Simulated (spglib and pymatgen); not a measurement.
Space group Fd-3m, origin choice 1 (No. 227); a = b = c = 7.595 Å, α = β = γ = 90.00°

| atom | site | symmetry | x | y | z |
|---|---|---|---|---|---|
| Ce | 8a | -43m | 0.0000 | 0.0000 | 0.0000 |
| Ir | 16d | .-3m | 0.6250 | 0.6250 | 0.6250 |

**Question.** What layers does a cut along (111) meet, and what is the surface unit cell?

**Answer.** Surface mesh 5.370 Å × 5.370 Å, angle 120.0°, area 24.97 Å². The stacking repeats (up to a lateral shift) every 4.385 Å. Layers (atoms within 0.1 Å grouped), per mesh:

| layer | height (Å) | atoms | gap to next (Å) |
|---|---|---|---|
| 1 | 0.00 | Ir3 | 1.64 |
| 2 | 1.64 | Ce | 0.55 |
| 3 | 2.19 | Ir | 0.55 |
| 4 | 2.74 | Ce | 1.64 |

The structure is the DFT-relaxed one (GGA, GGA+U or r2SCAN) of Materials Project entry mp-582. Worked out with spglib and pymatgen to 0.01 Å.
